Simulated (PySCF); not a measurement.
CH2ClFOSi, SMILES F[Si@H](Cl)C=O. Atoms are numbered in the order given.

```xyz
7

O      2.4636    -0.6886    -0.0531
C      1.5545    -0.0555    -0.5372
Si    -0.2635    -0.4758    -0.0838
F     -1.1444    -0.5258    -1.4449
Cl    -0.9664     1.0703     1.0843
H      1.7568     0.8070    -1.2326
H     -0.3743    -1.7665     0.6243
```

The structure is a stationary point at B3LYP-D3(BJ)/def2-SVP. The structure was generated by enumeration; whether it is a known compound was not checked. The values are those of a single conformer.

Two levels are set side by side: PBE/pcSseg-1 (PySCF) and KT2/pcSseg-1 (PySCF). GIAO shifts against CFCl3 (¹⁹F), H2O (¹⁷O), HCl (³⁵Cl), TMS (²⁹Si), TMS (¹H), TMS (¹³C) at the same level; non-relativistic, no solvent, atoms listed together averaged. Without spin–orbit terms, shifts of atoms bonded to Cl or Br come out too high at both levels. Differences are taken from unrounded values.

```csv
quantity,KT2,PBE,PBE minus KT2
δ(¹⁷O) of O1 (ppm),822.4,903.4,81.0
δ(¹³C) of C2 (ppm),215.8,234.4,18.5
δ(²⁹Si) of Si3 (ppm),-20.9,-25.2,-4.2
δ(¹⁹F) of F4 (ppm),-192.2,-185.3,7.0
δ(³⁵Cl) of Cl5 (ppm),75.6,76.0,0.4
δ(¹H) of H6 (ppm),11.29,11.90,0.61
δ(¹H) of H7 (ppm),5.37,5.35,-0.01
```

Rough cost on one machine, each run with all the roots and properties that it gave: KT2 against PBE within a factor of 2.
